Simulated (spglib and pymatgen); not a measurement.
A powder of EuAgAs is hexagonal.

Simulated powder pattern, Ag Kα, λ = 0.560885 Å (kinematic, ideal powder, no thermal factors, no anomalous dispersion; the 18 strongest lines at most, above 1 %, up to 2θ = 30°):

| 2θ (°) | I/Imax (%) |
|---|---|
| 7.95 | 1.1 |
| 8.23 | 5.6 |
| 9.14 | 2.7 |
| 11.45 | 100 |
| 14.28 | 54 |
| 15.95 | 13 |
| 16.50 | 1.1 |
| 17.97 | 1.7 |
| 18.34 | 28 |
| 21.47 | 34 |
| 21.89 | 1.0 |
| 23.32 | 28 |
| 24.86 | 11 |
| 25.43 | 11 |
| 27.20 | 1.1 |
| 28.79 | 6.7 |
| 29.28 | 6.7 |
| 29.68 | 12 |

Question: Index the lines and give the lattice centring and cell parameters.

Answer: Centring P, a = 4.513 Å, b = 4.513 Å, c = 8.087 Å, α = 90.00°, β = 90.00°, γ = 120.00°. Lines: 7.95° (0002), 8.23° (1 0 -1 0), 9.14° (1 0 -1 1), 11.45° (1 0 -1 2), 14.28° (1 1 -2 0), 15.95° (0004), 16.50° (2 0 -2 0), 17.97° (1 0 -1 4), 18.34° (2 0 -2 2), 21.47° (1 1 -2 4), 21.89° (2 1 -3 0), 23.32° (2 1 -3 2), 24.86° (3 0 -3 0), 25.43° (1 0 -1 6), 27.20° (2 1 -3 4), 28.79° (2 2 -4 0), 29.28° (2 0 -2 6), 29.68° (3 0 -3 4). The structure behind the pattern has space group P6₃/mmc (No. 194); the lines alone need not fix it.

The structure is the DFT-relaxed one (GGA, GGA+U or r2SCAN) of Materials Project entry mp-21330. By spglib and pymatgen, symprec 0.01 Å.
